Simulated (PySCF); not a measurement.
Gas-phase reaction: AlH3.NH3 + 2 N + 3 HF → AlF3.NH3 + 2 NH3

Method: PySCF energies plus ideal-gas RRHO corrections (1 bar). † marks an energy on the PBE0/def2-TZVP geometry and frequencies; other levels use their own. MP2 freezes the core. 6-31G* has spherical d functions here. Open shells (unrestricted): N (multiplicity 4); the rest are closed-shell singlets. B3LYP is the form with VWN-RPA correlation. Adducts (AlH3.NH3, AlF3.NH3) have no counterpoise correction, and HF, PBE, BLYP, B3LYP and PBE0 lack dispersion. AlH3.NH3, AlF3.NH3: computed as isolated molecules; such fragments, hydroxides, amides, oligomers or adducts are transient or little studied in the gas. MP2 isn't extrapolated to the basis-set limit.

| level | ΔH°(298 K), kJ |
|---|---|
| B3LYP/def2-TZVP† | -1609 |
| HF/6-31G* | [?] |
| HF/def2-TZVP† | -1091 |
| MP2/def2-SVP† | [?] |
| PBE/def2-TZVP† | [?] |
| PBE0/def2-QZVP† | -1607 |
| PBE0/def2-TZVP | -1602 |
| LDA/def2-TZVP† | [?] |

Question: Some entries are withheld; supply them.

Answer: 
- HF/6-31G*, ΔH°(298 K), kJ: -1102
- MP2/def2-SVP†, ΔH°(298 K), kJ: -1526
- PBE/def2-TZVP†, ΔH°(298 K), kJ: -1659
- LDA/def2-TZVP†, ΔH°(298 K), kJ: -1845
